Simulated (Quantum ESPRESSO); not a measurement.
```xyz
7
Lattice="6.5037 -1.9294 0.0000 6.5037 1.9294 0.0000 -0.0588 0.0000 4.0182" Properties=species:S:1:pos:R:3 pbc="T T T"
Nb    11.0468     0.0000     3.7447
Nb     1.9019     0.0000     0.2735
O     11.0404     0.0000     1.9463
O      1.9083     0.0000     2.0719
O      0.0000     0.0000     0.0000
O      8.9111     0.0000     0.0218
O      4.0375     0.0000     3.9964
```
The cell comes from the Materials Project (a computed structure). It is Nb2O5 in C2/m; whether this form has been observed was not checked. Stability against distortions was not tested. Forces on the atoms reach 0.51 eV/Å at this level. The run has no spin polarisation.

A lattice sum over point charges, one formal value an element (Nb +5, O -2), with no Sternheimer factor, costs far less than a self-consistent run. Taken along the main axis of each site's self-consistent tensor, it gives:

| site | V along that axis, point charges (a.u.) |
|---|---|
| Nb (atoms 1, 2) | -0.042 |
| O1 (atoms 3, 4) | 0.328 |
| O2 (atom 5) | -0.196 |
| O3 (atoms 6, 7) | -0.200 |

Problem. How do the values of a PBE PAW density (pw.x of a modified build of Quantum ESPRESSO, JTH datasets) with the all-electron reconstruction of Petrilli and co-workers compare?

Solution. 
| site | Vzz, PAW (a.u.) | PAW over point charges |
|---|---|---|
| Nb | -0.853 | 20 |
| O1 | -0.099 | -0.3 |
| O2 | -0.499 | 2.6 |
| O3 | -0.536 | 2.7 |
Along that axis the sign differs on O1.  Cores are frozen. Against all-electron runs on small test molecules, this scheme's |Vzz| missed by −2 to +6 % on O. Nb had no test against all-electron runs.
